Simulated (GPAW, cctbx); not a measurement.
# TiTe: deformation density and structure factors from DFT

Aim: compute the bonding part of the density of TiTe, find which reflections carry it, and see how it biases an ordinary refinement.

The structure was built from the NiAs structure type, with a starting volume within about 10 % of a database entry's, and then relaxed; it need not be the stable form. All numbers below are calculated.

## 1. Relax the structure

The density hangs on the geometry, so cell and atoms are relaxed first, with the symmetry held. The cutoff is set higher than for the density because stress converges slowly with plane waves.

Settings: GPAW 26.7.0, PBE, 570 eV, 5×5×3 k-points (along the axes of the calculation cell), Fermi–Dirac width 0.1 eV, BFGS to 0.03 eV/Å.

```text
cell
1.0
     4.125733761    0.000000000    0.000000000
    -2.062866880    3.572990246    0.000000000
     0.000000000    0.000000000    6.116667290
Ti Te
2 2
Direct
0.000000000 0.000000000 0.000000000
0.000000000 0.000000000 0.500000000
0.333333333 0.666666667 0.250000000
0.666666667 0.333333333 0.750000000
```

```console
$ OMP_NUM_THREADS=1 mpirun -n 4 gpaw python run.py > gpaw.log
```

```text
BFGS:    0      -21.988468        0.179002
BFGS:    1      -21.989278        0.181756
BFGS:    2      -22.048446        0.246209
BFGS:    3      -22.113829        0.247078
...
BFGS:    7      -22.236101        0.075798
BFGS:    8      -22.236088        0.068237
BFGS:    9      -22.235691        0.007896
cell  3.6991 3.6991 7.2176  90.00 90.00 120.00
volume 85.528 A^3, largest force 0.000 eV/A, largest stress 0.06 GPa
```

The cell moved far, while the k-mesh and basis were chosen for the start, so the final shape may be somewhat biased.

After 9 steps the volume has changed by -5.1 % and the energy by -0.247 eV; the largest stress left is 0.06 GPa. It took 91 s on 4 cores of Arm Neoverse N1 (shared host), peak memory 0.89 GiB.

Relaxed structure: P6_3/mmc (no. 194), a = 3.6991 Å, b = 3.6991 Å, c = 7.2176 Å, α = 90.00°, β = 90.00°, γ = 120.00°.

```csv
atom,mult.,x,y,z
Te1,2,1/3,2/3,1/4
Ti1,2,0,0,0
```

## 2. The all-electron density

X-rays see the whole electron density, so the PAW density is rebuilt with its core regions. Subtracting spherical free atoms from the same code cancels the cores and leaves the deformation density Δρ, the part due to bonding.

Settings: PBE, 450 eV, 7×7×3 k-points (along the axes of the calculation cell), Fermi–Dirac width 0.1 eV; primitive cell of 4 atoms.

```console
$ OMP_NUM_THREADS=1 mpirun -n 4 gpaw python run.py > gpaw.log
```

```text
|iter:   1|       0s |  -22.170638 | +0.16 |       |
|iter:   2|       1s |  -22.201721 | -1.47 | -1.47 |
|iter:   3|       2s |  -22.244073 | -1.56 | -1.50 |
...
|iter:   9|       6s |  -22.152266c| -5.14 | -2.94 |
|iter:  10|       7s |  -22.152244c| -6.17 | -3.85 |
|iter:  11|       8s |  -22.152248c| -7.65c| -4.46c|
```

```text
grid (40, 40, 72)  electrons 148.000  moved by bonding 0.602 e
deformation density beyond 0.5 A of the nuclei: max 0.170, min -0.110 e/A^3
atom        x       y       z   Voronoi charge  moment
Te1    0.3333  0.6667  0.2500      0.021       0.00
Te2    0.6667  0.3333  0.7500      0.021       0.00
Ti3    0.0000  0.0000  0.0000     -0.021       0.00
Ti4    0.0000  0.0000  0.5000     -0.021       0.00
mean inner potential of superposed free atoms 21.606 V
total magnetic moment 0.000 muB
```

Deformation density in a plane through the shortest contact of the Te atom at the origin, in 0.01 e/Å³ (clipped at ±99); x from -1.6 to 4.4 Å, y from 2.4 down to -2.4 Å:

```text
 -1   0  -1   1   0   .  -6   0   0   0  -1  -2  -2  -2  -1   0
  0   0  -1  -2  -2  -1  -2  -2   0   1   0  -1  -1  -1   0   0
  0   0   0   1   1   2   0   0   0   1   1   0   0   0   0   0
  0   1   1   1   3   4   3   1   1   0  -1   0  -1  -1   0   1
  1   1   0  -2  -2   0   2   2   1  -2  -2   3   2  -2   0   1
  1   1  -2  -5   .  -4   0   3   2  -1  -4   .   1  -3   1   2
  1   0  -3   .   .   .  -1   4   2  -2   .   .   .  -2   2   4
 -1  -2  -4  -4   .  -5  -1   2   1  -3   2   .  -4  -1   2   3
 -2  -3  -4  -3  -3  -2   0   1   0  -2   2   3  -2  -2   1   2
 -2  -2  -2   0   1   1   1   1   0  -1  -1   0  -1   0   1   1
 -2  -2  -1   0   1   1   1   0   0   0   0   0   1   1   0   0
 -1  -1   0   0   0   1   0   0   0  -1  -1  -1   0   1   0  -2
 -1   0   0   0   0   1   1   0  -1  -2  -2  -2  -1   0   0   0
```

Atoms in or within 0.15 Å of the plane: Te (0.0, 0.0), Ti (2.8, 0.0) Å. Dots mark points within about 0.45 Å of a nucleus; large values next to them are atomic features.

Hardly any net charge crosses the Voronoi midplanes, which need not mean no transfer: free-atom tails already reach into the neighbours' cells. Along the shortest contact from the Te atom at the map's origin, Te–Ti at 2.80 Å, Δρ is +0.04 e/Å³ at the midpoint: little piles up between the atoms. Point values carry grid noise of about 0.01 e/Å³. The run needed 11 iterations, 16 s.

## 3. From the density to structure factors

The Fourier components of Δρ, added to those of the free atoms, give the static X-ray structure factors; the Mott–Bethe relation turns them into the Fourier components V of the potential that fast electrons feel.

```text
static structure factors of the conventional cell: F in electrons, V (Mott-Bethe) in volts
   h  k  l      d  |F| table  |F| free   |F| DFT   change   |V| free  |V| DFT  change %
   0  0  2  3.6088    55.189    55.258    55.115   -0.143     3.310    3.410      3.0
   1  0  0  3.2035     9.576     9.661     9.536   -0.126     0.914    0.844     -7.6
   1  0  1  2.9281    75.306    75.358    75.397    0.039     6.758    6.740     -0.3
   1  0  2  2.3958    72.655    72.574    72.395   -0.179     7.205    7.261      0.8
   1  0  3  1.9238    66.102    66.129    66.070   -0.059     4.748    4.759      0.2
   1  1  0  1.8496   103.207   103.171   103.031   -0.140     8.218    8.244      0.3
   0  0  4  1.8044   102.123   102.090   101.769   -0.320     8.011    8.066      0.7
   1  1  2  1.6460    45.581    45.613    45.575   -0.039     2.089    2.094      0.3
   2  0  0  1.6018     9.710     9.732     9.828    0.097     0.238    0.251      5.6
   1  0  4  1.5722     9.723     9.737     9.719   -0.018     0.230    0.228     -1.1
   2  0  1  1.5637    60.802    60.797    60.708   -0.088     3.835    3.847      0.3
   2  0  2  1.4640    58.372    58.363    58.453    0.090     4.323    4.313     -0.2
   2  0  3  1.3333    56.343    56.326    56.345    0.018     3.214    3.213     -0.1
   1  0  5  1.3161    55.964    55.948    55.961    0.013     3.167    3.166     -0.0
```

The largest X-ray change is -0.32 e on 004, 0.3 % of |F|. For electrons V goes as (Z − F)/g², so a change of F counts against Z − F, which is small at low angle and wherever the atoms' terms cancel: |V| of 100 moves by -7.6 % (0.91 to 0.84 V) against -1.3 % in |F|. The tabulated Hartree–Fock atoms differ from the free DFT atoms by up to 0.08 e, so the choice of reference atom matters too.

## 4. How cheap can the run be?

Cutoff and k-mesh: one is changed at a time, to find what the result needs.

| run | ΔF 004 (e) | ΔF 102 (e) | ΔF 002 (e) | q(Ti) (e) | moved (e) | time |
| --- | --- | --- | --- | --- | --- | --- |
| 450 eV 7×7×3 | -0.320 | -0.179 | -0.143 | -0.021 | 0.602 | 16 s |
| 250 eV 7×7×3 | -0.328 | -0.190 | -0.136 | -0.029 | 0.603 | 9.4 s |
| 350 eV 7×7×3 | -0.325 | -0.184 | -0.141 | -0.017 | 0.606 | 11 s |
| 750 eV 7×7×3 | -0.320 | -0.178 | -0.144 | -0.020 | 0.601 | 31 s |
| 450 eV 2×2×1 | -0.353 | -0.174 | -0.191 | -0.004 | 0.595 | 9.8 s |
| 450 eV 4×4×2 | -0.316 | -0.177 | -0.140 | -0.019 | 0.601 | 11 s |

Within 0.01 e of the base on all three: 350 eV 7×7×3, 450 eV 4×4×2 and 750 eV 7×7×3. The largest error, 0.048 e, comes with 450 eV 2×2×1. Times are from shared hosts.

## 5. Refining ordinary atoms against data with bonding

Routine crystallography fits spherical atoms. To see the bias, intensities are simulated from tabulated atoms plus the DFT change ΔF, so that bonding alone can misfit (3610 reflections of the full sphere, merged to the counts below, to 0.45 Å, 1 % proportional noise plus counting noise, assumed isotropic U as listed, Δρ smeared by the mean U) and refined with cctbx over different ranges.

```
                    range  data      R1  GooF  U Te1 (true 0.0064)  U Ti1 (true 0.0088)  largest shift (Å)  Δρ max, min (e/Å³)
                 all data   220  0.0025  1.01               0.0064               0.0088             0.0000         0.18, -0.32
 low resolution, d > 0.84    43  0.0026  1.17               0.0063               0.0087             0.0000         0.10, -0.10
     high order, d < 0.75   164  0.0024  0.93               0.0064               0.0088             0.0000         0.14, -0.17
occupancies free, d > 0.7    69  0.0024  1.04               0.0063               0.0089             0.0000         0.12, -0.13
```

With all data GooF is 1.01, so at this noise the bonding hardly shows; the top residual peak, near noise level, lies 1.37 Å from Ti and 1.43 Å from Te, between them. No U is off by more than 3 s.u. at low resolution. Symmetry fixes every coordinate, so the shifts are zero by construction. With Te1 held at 1 and the scale free, the other occupancies refine to Ti1 1.004(0.001), on sites that are all full: they absorb part of the misfit, and only ratios to the fixed site mean anything.

## 6. Answer

Bonding moves 0.60 e in the primitive cell of TiTe and changes the structure factors of the conventional cell in the table above by at most 0.32 e (004, 0.3 %), and among reflections above 2 % of the strongest by up to 1.3 % (100). The shortest bond, Te–Ti, has Δρ = +0.04 e/Å³ at its midpoint. Within 0.01 e of the base on all three: 350 eV 7×7×3, 450 eV 4×4×2 and 750 eV 7×7×3. The largest error, 0.048 e, comes with 450 eV 2×2×1. With all data GooF is 1.01, so at this noise the bonding hardly shows. Limits: static density, frozen cores, no spin–orbit coupling.

[Outputs are excerpts: Python notices, other lines and further rows are left out; steps that failed or that the build refused (PBEsol, TPSS) are not shown.]

[Logs are printed without paths, hosts, clocks, repeated set-up lines and the standing remarks that a program may print on its own settings, such as how far it seeks lower states.]
